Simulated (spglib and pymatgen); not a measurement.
## CeCd2: a form to analyse

Input:

```
CeCd2
1.0
    5.16153     0.00000     0.00000
   -2.58076     4.47002     0.00000
    0.00000     0.00000     3.20663
Ce Cd
1 2
Cartesian
  0.00000   0.00000   0.00000
  0.00000   2.98001   1.60332
  2.58076   1.49001   1.60332
```

Determine the space group and list the independent atoms.

Hexagonal, point group 6/mmm, Pearson symbol hP3; the primitive cell holds 3 atoms. Sites, in one of the equivalent choices of origin:

Space group P6/mmm (No. 191); a = 5.162 Å, b = 5.162 Å, c = 3.207 Å, α = 90.00°, β = 90.00°, γ = 120.00°

| atom | site | symmetry | x | y | z |
|---|---|---|---|---|---|
| Ce | 1a | 6/mmm | 0.0000 | 0.0000 | 0.0000 |
| Cd | 2d | -6m2 | 0.3333 | 0.6667 | 0.5000 |

Coordinates from mp-866189 of the Materials Project (computed, not measured). Worked out with spglib and pymatgen to 0.01 Å.
